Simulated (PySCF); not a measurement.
A structure optimised at PBE-D3(BJ)/def2-SVP, used in a PySCF frequency run:

```xyz
8

Se     0.4477     0.0522     0.0000
C     -0.7176    -1.5397     0.0000
H     -1.3495    -1.5661    -0.9091
H     -1.3495    -1.5661     0.9091
H     -0.0516    -2.4262     0.0000
N     -0.7739     1.4556     0.0000
H     -1.3738     1.4160     0.8342
H     -1.3738     1.4160    -0.8342
```
Charge 0, spin multiplicity 1.

Question: Write its SMILES, formula and point group.

Answer: C[Se]N, CH5NSe, Cs

Question: What are its rotational constants (standard atomic weights)?

Answer: 12.644, 6.6266, 4.5903 GHz
